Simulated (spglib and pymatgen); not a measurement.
Space group P3₁ (No. 144); a = b = 6.8730 Å, c = 6.7011 Å, α = β = 90.00°, γ = 120.00°

| atom | site | symmetry | x | y | z |
|---|---|---|---|---|---|
| Nd | 3a | 1 | 0.0810 | 0.3322 | 0.6641 |
| Si | 3a | 1 | 0.0856 | 0.3339 | 0.1621 |
| B | 3a | 1 | 0.6525 | 0.2184 | 0.0241 |
| O | 3a | 1 | 0.0180 | 0.4907 | 0.3059 |
| O | 3a | 1 | 0.8595 | 0.1923 | 0.0153 |
| O | 3a | 1 | 0.1280 | 0.1893 | 0.3299 |
| O | 3a | 1 | 0.1928 | 0.7228 | 0.6636 |
| O | 3a | 1 | 0.6113 | 0.2718 | 0.2237 |

The cell is strained by -2 % along [001]; perpendicular directions and fractional coordinates are kept.

What space group results, and how do the sites split?

Trigonal, point group 3 (order 3, from 3), Pearson symbol hP24. Geometry alone; nothing is said of energy. Sites in one of the equivalent settings:

Space group P3₁ (No. 144); a = b = 6.8730 Å, c = 6.5671 Å, α = β = 90.00°, γ = 120.00°

```
atom  site  symmetry       x       y       z
----  ----  --------  ------  ------  ------
Nd      3a         1  0.0810  0.3322  0.6641
Si      3a         1  0.0856  0.3339  0.1621
B       3a         1  0.6525  0.2184  0.0241
O       3a         1  0.0180  0.4907  0.3059
O       3a         1  0.8595  0.1923  0.0153
O       3a         1  0.1280  0.1893  0.3299
O       3a         1  0.1928  0.7228  0.6636
O       3a         1  0.6113  0.2718  0.2237
```

The structure is the DFT-relaxed one (GGA, GGA+U or r2SCAN) of Materials Project entry mp-1220077. Worked out with spglib and pymatgen to 0.01 Å.
